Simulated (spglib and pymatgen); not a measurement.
## WO$_{3}$ in Cmcm

Space group Cmcm (No. 63); a = 5.478 Å, b = 5.481 Å, c = 7.698 Å, α = 90.00°, β = 90.00°, γ = 90.00°

| atom | site | symmetry | x | y | z |
|---|---|---|---|---|---|
| W | 4c | m2m | 0.0000 | 0.5259 | 0.2500 |
| O | 4b | 2/m.. | 0.0000 | 0.5000 | 0.0000 |
| O | 8g | ..m | 0.2493 | 0.2564 | 0.2500 |

In the conventional cell, repeated periodically, the O atom at (0.0000, 0.5000, 0.0000) of the first cell is replaced by Sc; no atom relaxes.

Task: Give the symmetry of the changed crystal and its independent sites.

Result: Monoclinic, point group 2/m (order 4, from 8), Pearson symbol mP16. Geometry alone; nothing is said of energy. Sites in one of the equivalent settings:

Space group P2/m (No. 10); a = 5.481 Å, b = 5.478 Å, c = 7.698 Å, α = β = γ = 90.00°

```json
[
 {"atom": "W", "site": "2n", "symmetry": "m", "x": "0.0259", "y": "0.5000", "z": "0.2500"},
 {"atom": "O", "site": "1f", "symmetry": "2/m", "x": "0.0000", "y": "0.5000", "z": "0.5000"},
 {"atom": "O", "site": "1b", "symmetry": "2/m", "x": "0.0000", "y": "0.5000", "z": "0.0000"},
 {"atom": "O", "site": "4o", "symmetry": "1", "x": "0.2437", "y": "0.2507", "z": "0.7500"},
 {"atom": "W", "site": "2m", "symmetry": "m", "x": "0.5259", "y": "0.0000", "z": "0.2500"},
 {"atom": "O", "site": "1g", "symmetry": "2/m", "x": "0.5000", "y": "0.0000", "z": "0.5000"},
 {"atom": "Sc", "site": "1d", "symmetry": "2/m", "x": "0.5000", "y": "0.0000", "z": "0.0000"},
 {"atom": "O", "site": "4o", "symmetry": "1", "x": "0.2563", "y": "0.2493", "z": "0.2500"}
]
```

Structure: Materials Project mp-2383052, relaxed with DFT. By spglib and pymatgen, symprec 0.01 Å.
